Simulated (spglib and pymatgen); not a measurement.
```cif
data_H8Pr4
_chemical_formula_sum 'Pr4 H8'
_space_group_name_H-M_alt 'Fm-3m'
_space_group_IT_number 225
_space_group_name_Hall '-F 4 2 3'
_cell_length_a 5.55340
_cell_length_b 5.55340
_cell_length_c 5.55340
_cell_angle_alpha 90.000
_cell_angle_beta 90.000
_cell_angle_gamma 90.000
loop_
_atom_site_label
_atom_site_type_symbol
_atom_site_symmetry_multiplicity
_atom_site_Wyckoff_symbol
_atom_site_fract_x
_atom_site_fract_y
_atom_site_fract_z
_atom_site_occupancy
Pr1 Pr 4 a 0.00000 0.00000 0.00000 1
H1 H 8 c 0.25000 0.25000 0.25000 1
```

### Question
Describe the stacking of atomic layers parallel to (211) and the surface mesh of an ideal cut.

### Answer
Surface mesh 3.927 Å × 9.619 Å, angle 90.0°, area 37.77 Å². The stacking repeats (up to a lateral shift) every 1.134 Å. Layers (atoms within 0.1 Å grouped), per mesh:

```csv
layer,height (Å),atoms,gap to next (Å)
1,0.00,Pr H2,1.13
```

Structure: Materials Project mp-24095, relaxed with DFT. (spglib and pymatgen; tolerance 0.01 Å.)
